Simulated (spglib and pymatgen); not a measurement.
```cif
data_B2Co8LaY
_chemical_formula_sum 'La1 Y1 Co8 B2'
_space_group_name_H-M_alt 'P6/mmm'
_space_group_IT_number 191
_space_group_name_Hall '-P 6 2'
_cell_length_a 5.04324
_cell_length_b 5.04324
_cell_length_c 6.86372
_cell_angle_alpha 90.000
_cell_angle_beta 90.000
_cell_angle_gamma 120.000
loop_
_atom_site_label
_atom_site_type_symbol
_atom_site_symmetry_multiplicity
_atom_site_Wyckoff_symbol
_atom_site_fract_x
_atom_site_fract_y
_atom_site_fract_z
_atom_site_occupancy
La1 La 1 a 0.00000 0.00000 0.00000 1
Y1 Y 1 b 0.00000 0.00000 0.50000 1
Co1 Co 6 i 0.50000 0.50000 0.29092 1
Co2 Co 2 c 0.33333 0.66667 0.00000 1
B1 B 2 d 0.33333 0.66667 0.50000 1
```

### Question
What layers does a cut along (100) meet, and what is the surface unit cell?

### Answer
Surface mesh 5.043 Å × 6.864 Å, angle 90.0°, area 34.62 Å². The stacking repeats (up to a lateral shift) every 4.368 Å. Layers (atoms within 0.1 Å grouped), per mesh:

```csv
layer,height (Å),atoms,gap to next (Å)
1,0.00,B Co,0.73
2,0.73,Co4,0.73
3,1.46,B Co,1.46
4,2.91,Co2 La Y,1.46
```

Structure: Materials Project mp-1222740, relaxed with DFT. Analysis: spglib and pymatgen, 0.01 Å.
